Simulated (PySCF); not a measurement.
Gas-phase reaction: N2 + 6 SiH3 → 2 trisilylamine

Energies from PySCF, thermal terms from the rigid-rotor harmonic-oscillator model, ideal gas at 1 bar. † marks an energy on the PBE0/def2-TZVP geometry and frequencies. MP2 freezes the core. Open shells (unrestricted): SiH3 (multiplicity 2); the rest are closed-shell singlets. MP2 isn't extrapolated to the basis-set limit; its ΔH°(298 K) is -1210.2 kJ in def2-SVP and -1341.1 kJ in def2-TZVPP. The harmonic model lacks anharmonicity and excited electronic states, which grow with temperature; levels with a mode under 35 cm⁻¹ are left out. Internal rotation in trisilylamine is treated as a harmonic vibration of one conformer, which makes the entropy rough.

ΔH° and ΔS° at 298 K: HF/def2-TZVP† -1026 kJ, -761 J/K; MP2/def2-SVP† -1210 kJ, -761 J/K; MP2/def2-TZVPP† -1341 kJ, -761 J/K; PBE0/def2-SVP† -1225 kJ, -761 J/K.

Problem. With the heat capacities included, give log10 K (1 bar) at 500, 800, 1200, 2000, 2500 K from HF/def2-TZVP†, MP2/def2-SVP†, MP2/def2-TZVPP†, PBE0/def2-SVP†.

Solution. 
```json
[
 {"T (K)": "500", "HF/def2-TZVP†": "67.5", "MP2/def2-SVP†": "86.7", "MP2/def2-TZVPP†": "100.4", "PBE0/def2-SVP†": "88.3"},
 {"T (K)": "800", "HF/def2-TZVP†": "27.6", "MP2/def2-SVP†": "39.6", "MP2/def2-TZVPP†": "48.1", "PBE0/def2-SVP†": "40.6"},
 {"T (K)": "1200", "HF/def2-TZVP†": "5.8", "MP2/def2-SVP†": "13.8", "MP2/def2-TZVPP†": "19.5", "PBE0/def2-SVP†": "14.5"},
 {"T (K)": "2000", "HF/def2-TZVP†": "-10.9", "MP2/def2-SVP†": "-6.1", "MP2/def2-TZVPP†": "-2.6", "PBE0/def2-SVP†": "-5.7"},
 {"T (K)": "2500", "HF/def2-TZVP†": "-15.6", "MP2/def2-SVP†": "-11.7", "MP2/def2-TZVPP†": "-9.0", "PBE0/def2-SVP†": "-11.4"}
]
```
